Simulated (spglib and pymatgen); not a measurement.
Space group C2/c (No. 15); a = 7.1733 Å, b = 4.4530 Å, c = 7.3131 Å, α = 90.00°, β = 105.11°, γ = 90.00°

| atom | site | symmetry | x | y | z |
|---|---|---|---|---|---|
| Ba | 4e | 2 | 0.0000 | 0.2041 | 0.2500 |
| N | 8f | 1 | 0.2970 | 0.1470 | 0.0452 |

Problem. Decompose the zone-centre vibrations into irreducible representations and say which are IR or Raman active.

Solution. Point group 2/m, 6 atoms in the primitive cell, 18 modes. Γ = 4Ag + 5Bg + 4Au + 5Bu. Acoustic: Au + 2Bu. IR active: 3Au + 3Bu. Raman active: 4Ag + 5Bg. Silent: none. (Labels as in phonopy's character tables, standard setting.)

Coordinates from mp-1001 of the Materials Project (computed, not measured). (spglib and pymatgen; tolerance 0.01 Å.)
